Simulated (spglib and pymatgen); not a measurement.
Space group Cmc2₁ (No. 36); a = 6.080 Å, b = 12.392 Å, c = 8.310 Å, α = 90.00°, β = 90.00°, γ = 90.00°

| atom | site | symmetry | x | y | z |
|---|---|---|---|---|---|
| Cs | 4a | m.. | 0.0000 | 0.6065 | 0.4549 |
| Cs | 4a | m.. | 0.0000 | 0.0736 | 0.0894 |
| Li | 4a | m.. | 0.0000 | 0.2079 | 0.6730 |
| Mn | 4a | m.. | 0.0000 | 0.3014 | 0.3921 |
| O | 4a | m.. | 0.0000 | 0.6394 | 0.0809 |
| O | 4a | m.. | 0.0000 | 0.1648 | 0.4390 |
| O | 8b | 1 | 0.2341 | 0.3365 | 0.2893 |

The cell is strained by +3 % along [100]; perpendicular directions and fractional coordinates are kept.

Question: What space group results, and how do the sites split?

Answer: Orthorhombic, point group mm2 (order 4, from 4), Pearson symbol oS32. (No energy is implied.) Sites in one of the equivalent settings:

Space group Cmc2₁ (No. 36); a = 6.263 Å, b = 12.392 Å, c = 8.310 Å, α = 90.00°, β = 90.00°, γ = 90.00°

```tsv
atom	site	symmetry	x	y	z
Cs	4a	m..	0.0000	0.6065	0.4549
Cs	4a	m..	0.0000	0.0736	0.0894
Li	4a	m..	0.0000	0.2079	0.6730
Mn	4a	m..	0.0000	0.3014	0.3921
O	4a	m..	0.0000	0.6394	0.0809
O	4a	m..	0.0000	0.1648	0.4390
O	8b	1	0.2341	0.3365	0.2893
```

Structure: Materials Project mp-18722, relaxed with DFT. By spglib and pymatgen, symprec 0.01 Å.
